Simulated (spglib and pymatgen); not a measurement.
A powder of La(GeIr)2 is tetragonal.

Simulated powder pattern, Cu Kα, λ = 1.54184 Å (kinematic, ideal powder, no thermal factors, no anomalous dispersion; the 18 strongest lines at most, above 1 %, up to 2θ = 90°):

```
2θ (°)  I/Imax (%)
------  ----------
17.50           12
26.38           13
27.21           12
30.72           33
33.75           61
34.41          100
42.05           77
46.67           42
49.73           24
50.32          9.9
54.96           30
60.98           26
62.95           14
67.11           19
71.93           24
80.14           18
86.60          8.8
89.88           18
```

Q: Index the lines and give the lattice centring and cell parameters.

A: Centring P, a = 4.2976 Å, b = 4.2976 Å, c = 10.1357 Å, α = 90.00°, β = 90.00°, γ = 90.00°. Lines: 17.50° (002), 26.38° (003), 27.21° (102), 30.72° (111), 33.75° (103), 34.41° (112), 42.05° (200), 46.67° (114), 49.73° (105), 50.32° (203), 54.96° (213), 60.98° (220), 62.95° (116), 67.11° (215), 71.93° (312), 80.14° (314), 86.60° (323), 89.88° (208). The structure behind the pattern has space group P4/nmm, origin choice 1 (No. 129); the lines alone need not fix it.

Structure: Materials Project mp-1095046, relaxed with DFT. Worked out with spglib and pymatgen to 0.01 Å.
